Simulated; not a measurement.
# Which settings does a film's induced dipole need? LiCl (001); KCaF3 (001), CaF2 faces; CaSe (001); and others

Insulating films are put in a field, and one input is changed at a time (r2SCAN brings its own, higher cutoff). Which short cuts are safe at the 1 % level, and how do they compare with the choice of functional?

Set-up. Plane waves with PAW datasets (the program's set soft_2). Unrelaxed symmetric films; the reference is PBE at the default cutoff, the mesh listed, 18 Å of vacuum, 0.1 V/Å and an SCF threshold of 1e-10 eV. It gives the electronic response, atoms held, as p/(ε₀AE) in Å: induced dipole p over cell area A and outer field E, the thickness of a perfect conductor with that dipole. The other columns give the change in per cent.

The runs side by side:

```
                   film  mesh  reference (Å)  250 eV  2×2 mesh (2×1 if oblong)  10 Å vacuum  0.3 V/Å  threshold 1e-4  threshold 1e-6   LDA  r2SCAN
             LiCl (001)   8×8           8.85     0.0                      +1.0          0.0      0.0             0.0             0.0  +1.3    −2.6
KCaF3 (001), CaF2 faces   6×6           6.04    −0.9                      +0.2          0.0     +0.1             0.0             0.0  +1.1    −4.0
             CaSe (001)   6×6          12.88    −0.1                      +1.8         −0.3     +0.1            +0.2            −0.1  +0.4    −2.3
              MgS (001)   8×8          11.34    −0.1                      +2.7         −0.1     +0.1            −1.1             0.0  +0.6    −2.3
BaHfO3 (001), BaO faces   6×6           9.37    +0.3                      +1.9         −0.6     +0.4            −0.8            −0.1  −0.4    −3.1
CsCaF3 (001), CsF faces   6×6           7.00    −0.6                      +0.2          0.0      0.0            −0.1             0.0  +0.8    −3.1
              BaS (001)   6×6          13.24     0.0                      +1.4         −0.3     +0.1            +0.2             0.0  +0.7    −2.3
```

What this shows: Within 1 % on every film: 250 eV, 10 Å vacuum, 0.3 V/Å and threshold 1e-6. The riskiest is “2×2 mesh (2×1 if oblong)”, off by up to 2.7 % (MgS (001)). LDA moves the result by −0.4 to +1.3 % and r2SCAN by −4.0 to −2.3 %. So the step from PBE to r2SCAN outweighs every short cut, by the largest changes.

What the numbers leave out: Occupations are fixed; runs at Γ alone were made too and are not listed, nor are films whose bands come near to overlapping. An ε taken from such thicknesses carries their relative error times about ε − 1. Perovskites are taken as ideal cubic. Each short cut was tried alone. The table is a selection: not every member that was run is listed.

Measured cost of this study's runs, whether or not they are used above (SCF), on shared hosts:

| level | formula | atoms | k-mesh | cutoff | hardware | runs | wall time |
| --- | --- | --- | --- | --- | --- | --- | --- |
| PBE | LiCl | 10 | 1×1×1 to 16×16×1 | 250 eV to 1170 eV | 2 threads of Intel Xeon 6975P-C (Granite Rapids) | 19 | 0.58 to 35 s each |
| LDA | LiCl | 10 | 8×8×1 | 420 eV | 2 threads of Intel Xeon 6975P-C (Granite Rapids) | 1 | 6 s |
| r2SCAN | LiCl | 10 | 8×8×1 | 500 eV | 2 threads of Intel Xeon 6975P-C (Granite Rapids) | 1 | 16 s |
| PBE | K2Ca3F8 | 13 | 1×1×1 to 12×12×1 | 250 eV to 1500 eV | 4 threads of Intel Xeon Platinum 8259CL at 2.50GHz (Skylake/Cascade Lake) | 19 | 1.5 to 82 s each |
| LDA | K2Ca3F8 | 13 | 6×6×1 | 420 eV | 4 threads of Intel Xeon Platinum 8259CL at 2.50GHz (Skylake/Cascade Lake) | 1 | 11 s |
| r2SCAN | K2Ca3F8 | 13 | 6×6×1 | 500 eV | 4 threads of Intel Xeon Platinum 8259CL at 2.50GHz (Skylake/Cascade Lake) | 1 | 23 s |
| PBE | CaSe | 10 | 1×1×1 to 12×12×1 | 250 eV to 1170.1 eV | 4 threads of Intel Xeon Platinum 8488C (Sapphire Rapids) | 19 | 1.2 to 48 s each |
| LDA | CaSe | 10 | 6×6×1 | 420 eV | 4 threads of Intel Xeon Platinum 8488C (Sapphire Rapids) | 1 | 8.3 s |
| r2SCAN | CaSe | 10 | 6×6×1 | 500 eV | 4 threads of Intel Xeon Platinum 8488C (Sapphire Rapids) | 1 | 16 s |
| PBE | MgS; Cs3Ca2F7 | 10 to 12 | 1×1×1 to 16×16×1 | 250 eV to 1500 eV | 4 threads of AMD EPYC 9R45 (Zen 5) | 38 | 0.49 to 31 s each |
| LDA | MgS; Cs3Ca2F7 | 10 to 12 | 6×6×1 to 8×8×1 | 420 eV | 4 threads of AMD EPYC 9R45 (Zen 5) | 2 | 2.9 to 3.9 s each |
| r2SCAN | MgS; Cs3Ca2F7 | 10 to 12 | 6×6×1 to 8×8×1 | 500 eV | 4 threads of AMD EPYC 9R45 (Zen 5) | 2 | 6.8 to 7.6 s each |
| PBE | Ba3Hf2O7 | 12 | 1×1×1 to 12×12×1 | 250 eV to 1380 eV | 2 threads of Intel Xeon Platinum 8375C at 2.90GHz (Ice Lake) | 19 | 2.5 to 98 s each |
| LDA | Ba3Hf2O7 | 12 | 6×6×1 | 420 eV | 2 threads of Intel Xeon Platinum 8375C at 2.90GHz (Ice Lake) | 1 | 22 s |
| r2SCAN | Ba3Hf2O7 | 12 | 6×6×1 | 500 eV | 2 threads of Intel Xeon Platinum 8375C at 2.90GHz (Ice Lake) | 1 | 37 s |
| PBE | BaS | 10 | 1×1×1 to 12×12×1 | 250 eV to 780 eV | 4 threads of Intel Xeon Platinum 8559C (Emerald Rapids) | 19 | 0.98 to 21 s each |
| LDA | BaS | 10 | 6×6×1 | 420 eV | 4 threads of Intel Xeon Platinum 8559C (Emerald Rapids) | 1 | 6.8 s |
| r2SCAN | BaS | 10 | 6×6×1 | 500 eV | 4 threads of Intel Xeon Platinum 8559C (Emerald Rapids) | 1 | 15 s |

[Logs are printed without paths, hosts, clocks, repeated set-up lines and the standing remarks that a program may print on its own settings, such as how far it seeks lower states.]
